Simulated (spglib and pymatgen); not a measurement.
# Y₂Co₃Si₅ in Ibam

Space group Ibam (No. 72); a = 9.5268 Å, b = 11.2701 Å, c = 5.5397 Å, α = 90.00°, β = 90.00°, γ = 90.00°

| atom | site | symmetry | x | y | z |
|---|---|---|---|---|---|
| Y | 8j | ..m | 0.2662 | 0.1338 | 0.0000 |
| Co | 4a | 222 | 0.0000 | 0.0000 | 0.2500 |
| Co | 8j | ..m | 0.1081 | 0.3621 | 0.0000 |
| Si | 8j | ..m | 0.3418 | 0.3993 | 0.0000 |
| Si | 8g | .2. | 0.0000 | 0.2264 | 0.2500 |
| Si | 4b | 222 | 0.0000 | 0.5000 | 0.2500 |

Q: Describe the stacking of atomic layers parallel to (010) and the surface mesh of an ideal cut.

A: Surface mesh 5.540 Å × 9.527 Å, angle 90.0°, area 52.78 Å². The stacking repeats (up to a lateral shift) every 5.635 Å. Layers (atoms within 0.1 Å grouped), per mesh:

| layer | height (Å) | atoms | gap to next (Å) |
|---|---|---|---|
| 1 | 0.00 | Si2 | 0.40 |
| 2 | 0.40 | Y2 Co2 | 1.02 |
| 3 | 1.42 | Si2 | 0.53 |
| 4 | 1.95 | Si2 | 1.02 |
| 5 | 2.97 | Co2 Y2 | 0.40 |
| 6 | 3.37 | Si2 | 1.13 |
| 7 | 4.50 | Co2 Si2 | 1.13 |

Coordinates from mp-20618 of the Materials Project (computed, not measured). By spglib and pymatgen, symprec 0.01 Å.
